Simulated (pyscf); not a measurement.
5 gas-phase steps of one pattern: four-centre exchange on the singlet surface, H–O + O–Si or H–O + S–Si or H–S + O–Si broken and H–O + O–Si or H–O + S–Si or H–S + O–Si formed. Structures and frequencies: ωB97X-D3(BJ)/def2-SVP in PySCF. Electronic energies in kcal/mol, from the separated reactants; ΔE‡ and ΔE at ωB97M-D3(BJ)/def2-TZVP. Rows were drawn at random from the steps of this pattern with a verified saddle, stable references and no exit in the data more than 5 kcal/mol lower.

```
row                                                                                                                               step     ΔE   ΔE‡
---  ---------------------------------------------------------------------------------------------------------------------------------  -----  ----
1                           H₃Si–S–SiH₃ (SMILES [SiH3]S[SiH3]) + H₂O (SMILES O) -> HO–SiH₃ (SMILES O[SiH3]) + H₃Si–SH (SMILES [SiH3]S)   -6.4  20.4
2    HO–Si(OH)(F)–F (SMILES O[Si](O)(F)F) + HO–SiH₃ (SMILES O[SiH3]) → HO–Si(F)(F)–O–SiH₃ (SMILES O[Si](F)(F)O[SiH3]) + H₂O (SMILES O)   -3.6  21.1
3                       H₃Si–O–GeH₃ (SMILES [SiH3][O][GeH3]) + H₂O (SMILES O) → HO–SiH₃ (SMILES O[SiH3]) + HO–GeH₃ (SMILES [OH][GeH3])   +3.3  23.9
4                       H₃Si–O–SnH₃ (SMILES [SiH3][O][SnH3]) + H₂O (SMILES O) → HO–SiH₃ (SMILES O[SiH3]) + HO–SnH₃ (SMILES [OH][SnH3])   +4.2  21.4
5                           H₃Si–O–SiH₃ (SMILES [SiH3]O[SiH3]) + H₂S (SMILES S) -> H₃Si–SH (SMILES [SiH3]S) + HO–SiH₃ (SMILES O[SiH3])  +12.0     ?
```

Problem. Fit ΔE‡ = a + b·ΔE to the other rows and predict row 5.

Solution. Over the 4 complete rows the means are -0.6 (ΔE) and 21.7 (ΔE‡); least squares gives b = 0.20 and a = 21.8 kcal/mol, with residuals of 1.0 kcal/mol (root mean square; largest 1.4, row 3). For row 5: 21.8 + 0.20 × (+12.0) = 24.2 kcal/mol, an extrapolation. The computed barrier is 33.0 kcal/mol, 8.8 over the line. The scatter is large against the spread of the barriers, so the line says little here. Each barrier is that of the saddle found. Elements up to Kr have no core potential and no relativistic terms here. Elements past Kr carry the def2 core potentials, without spin-orbit coupling.
